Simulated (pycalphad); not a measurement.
All values are pycalphad results on the COST 507 light-alloy database (1999) (1 atm), not direct measurements. The data set is of 1999 and partly superseded. Diffusion is slow at the low end, where real alloys seldom reach equilibrium.

**Ti-26.5Al (at.%): equilibrium cooling sequence**

```csv
T (K),phases above,phases below
1981.5,liquid,bcc + liquid
1977.8,bcc + liquid,bcc
1489.8,bcc,bcc + hcp
1467.4,bcc + hcp,hcp
1432.2,hcp,ALM_D019 + hcp
1402.2,ALM_D019 + hcp,ALM_D019
```

Changes were sought between steps of 75 K, so a narrower field can be missed.

Database names, with the compositions (at.%) that they take in these runs: ALM_D019: Ti 73 Al 26.
